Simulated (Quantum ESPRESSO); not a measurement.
## Convergence test for Rb2ScAgF6 (Fm-3m, 10 atoms in the cell)

```xyz
10
Lattice="-4.4930 0.0000 4.4930 0.0000 4.4930 4.4930 -4.4930 4.4930 0.0000" Properties=species:S:1:pos:R:3 pbc="T T T"
Rb    -6.7395     6.7395     6.7395
Rb    -2.2465     2.2465     2.2465
Sc     0.0000     0.0000     0.0000
Ag    -4.4930     4.4930     4.4930
F     -4.4930     2.0353     4.4930
F     -4.4930     6.9507     4.4930
F     -2.0353     4.4930     4.4930
F     -6.9507     4.4930     4.4930
F     -4.4930     4.4930     2.0353
F     -4.4930     4.4930     6.9507
```

Computed with LDA (PW92), PseudoDojo standard norm-conserving (LDA) pseudopotentials (plane waves; Quantum ESPRESSO).

The starting cell comes from a database of computed structures (which also holds hypothetical and non-ambient phases and stackings), without a prior relaxation at this level. In the base run, with a pressure of about -6 GPa the cell is away from its equilibrium volume at this level.

Held fixed: ecutwfc = 90 Ry; occupations = fixed; potentials = {Rb: Rb.upf, Sc: Sc.upf, Ag: Ag.upf, F: F.upf}; nbnd = 51; conv_thr = 1e-09 Ry; mixing_beta = 0.3.

ΔF is the free energy per atom less that of the last row (automatic 9 9 9 0 0 0).

```
K_POINTS               ΔF (meV/atom)  pressure (GPa)  largest force (eV/Å)  gap on the mesh (eV)  k-points  plane waves
---------------------  -------------  --------------  --------------------  --------------------  --------  -----------
automatic 1 1 1 0 0 0          154.8           -3.61                 0.398                 3.316         1        17573
automatic 2 2 2 0 0 0           1.44           -6.34                 0.279                 2.957         3        17694
automatic 3 3 3 0 0 0           0.02           -6.38                 0.277                 3.016         4        17690
automatic 4 4 4 0 0 0           0.00           -6.38                 0.277                 2.958         8        17694
automatic 5 5 5 0 0 0           0.00           -6.38                 0.277                 2.980        10        17677
automatic 6 6 6 0 0 0           0.00           -6.39                 0.277                 2.958        16        17694
automatic 7 7 7 0 0 0           0.00           -6.38                 0.277                 2.969        20        17698
automatic 9 9 9 0 0 0           0.00           -6.38                 0.277                 2.965        35        17690
```

Gap on the mesh within 0.01 eV of the last row: from K_POINTS = automatic 6 6 6 0 0 0 on; the one before it is off by 0.015 eV.

Largest force within 0.01 eV/Å of the last row: from K_POINTS = automatic 2 2 2 0 0 0 on; the one before it is off by 0.12 eV/Å. The value it settles on is 0.277 eV/Å at this level of theory and with the other settings as held.

The gap is read on the k-point mesh of the run and can differ from the gap over the whole zone at this level.
